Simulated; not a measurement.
Unnamed-code run on KF (I4mm, 2 atoms in the cell): self-consistent single point.

Computed with PBE, norm-conserving files (source: dft) (plane waves; the unnamed code).

The change in words: lattice scaled by 0.98; basis.ecutwfc: 420 eV → 1980 eV; hamiltonian.pseudopotentials: {kind: paw} (the program's default PAW files) → {kind: nc, source: dft}. Reference geometry:
```yaml
crystal:
  lattice:
    - [0.00000, 2.68838, 2.68838]
    - [2.68838, 0.00000, 2.68838]
    - [2.68838, 2.68838, 0.00000]
  atoms:
    - { symbol: K, position: [0.00930, 0.00930, 0.99070] }
    - { symbol: F, position: [0.50000, 0.50000, 0.50000] }
```

Reference input (self-consistent single point, DFT, PBE, plane waves, default PAW files): basis.ecutwfc = 420 eV; kpoints.mp_grid.grid = 8 8 8; hamiltonian.xc = pbe; hamiltonian.pseudopotentials = {kind: paw} (the program's default PAW files); scf.occupations.method = fermi_dirac; scf.occupations.width = 0.05 eV. This run's input differs from it in these lines:

Input for the unnamed code:
```diff
@@ -3,10 +3,10 @@
   lattice:
-    - [0.00000000, 2.68837500, 2.68837500]
-    - [2.68837500, 0.00000000, 2.68837500]
-    - [2.68837500, 2.68837500, 0.00000000]
+    - [0.00000000, 2.63460800, 2.63460800]
+    - [2.63460800, 0.00000000, 2.63460800]
+    - [2.63460800, 2.63460800, 0.00000000]
   atoms:
-    - { symbol: K, position_ang: [0.00000000, 0.00000000, 0.04999840] }
-    - { symbol: F, position_ang: [2.68837500, 2.68837500, 2.68837500] }
+    - { symbol: K, position_ang: [-0.00000000, -0.00000000, 0.04899844] }
+    - { symbol: F, position_ang: [2.63460800, 2.63460800, 2.63460800] }
 basis:
-  ecutwfc: 420.0
+  ecutwfc: 1980.0
 kpoints:
@@ -17,3 +17,4 @@
   pseudopotentials:
-    kind: paw
+    kind: nc
+    source: dft
 scf:
```

Output, abridged:

```
SCF iter   1: F=—  HF=-1458.409295 eV  |F-HF|=—  |Δ(HF+E_count)|=         —  Δρ=2.02e-1  dr2=1.24e1  ethr=3.10e-3  ⟨swp⟩=7.6  Hψ=5752  notcnv=0
all-band conjugate gradients solve this SCF's bands
preconditioner: auto → none
SCF iter   2: F=—  HF=-1457.005134 eV  |F-HF|=—  |Δ(HF+E_count)|=    1.40e0  Δρ=1.61e-1  dr2=5.70e0  ethr=3.10e-3  ⟨swp⟩=5.0  Hψ=2994  notcnv=0
   [... lines left out ...]
SCF iter   6: F=—  HF=-1455.306784 eV  |F-HF|=—  |Δ(HF+E_count)|=   4.74e-4  Δρ=5.21e-4  dr2=1.16e-4  ethr=2.50e-6  ⟨swp⟩=2.9  Hψ=1480  notcnv=0
SCF iter   7: F=—  HF=-1455.306804 eV  |F-HF|=—  |Δ(HF+E_count)|=   1.96e-5  Δρ=1.72e-4  dr2=1.14e-5  ethr=7.28e-7  ⟨swp⟩=2.2  Hψ=947  notcnv=0
SCF iter   8: F=—  HF=-1455.306779 eV  |F-HF|=—  |Δ(HF+E_count)|=   2.46e-5  Δρ=4.71e-5  dr2=8.96e-7  ethr=7.13e-8  ⟨swp⟩=2.2  Hψ=1038  notcnv=0
SCF iter   9: F=-1455.306779 eV  HF=-1455.306779 eV  |F-HF|=2.38e-8  |Δ(HF+E_count)|=   1.96e-7  Δρ=8.82e-6  dr2=2.87e-8  ethr=6.25e-10  ⟨swp⟩=8.3  Hψ=4721  notcnv=0
SCF 1 converged in 9 iterations: F = -1455.306779 eV  dr2 = 2.87e-8
Free energy (F): -1455.306779 eV
Internal energy: -1455.306779 eV  (E = F + TS)
E sigma→0 (E₀):  -1455.306779 eV
Fermi energy:    5.160441 eV
--- Forces (eV/Å), atoms counted from 1 ---
  atom   1  K     -0.00000000     0.00000000    -0.09611630
  atom   2  F      0.00000000     0.00000000     0.09614815
--- Stress (GPa, compression-positive) ---
        3.005632       0.000000       0.000000
        0.000000       3.005632       0.000000
        0.000000       0.000000       3.156932
  P = ⅓ Tr σ = 3.0561 GPa (30.561 kbar)
  The stress holds the Pulay correction. Without it, at fixed plane waves, as pw.x and ABINIT print it: P = 3.0483 GPa
```

The run converged in 9 iterations. Against the reference run the pressure goes from 0.79 to 3.06 GPa, the largest force goes from 0.073 to 0.096 eV/Å and the gap on the mesh goes from 6.086 to 6.400 eV.

The starting cell has typed, rounded lattice constants, without a prior relaxation at this level. Its lattice was rescaled by up to half a per cent. One atom was moved a little off its site on purpose. For this run, on top of that: lattice scaled by 0.98. The unnamed code's pressure includes its estimate of the finite-basis (Pulay) stress.
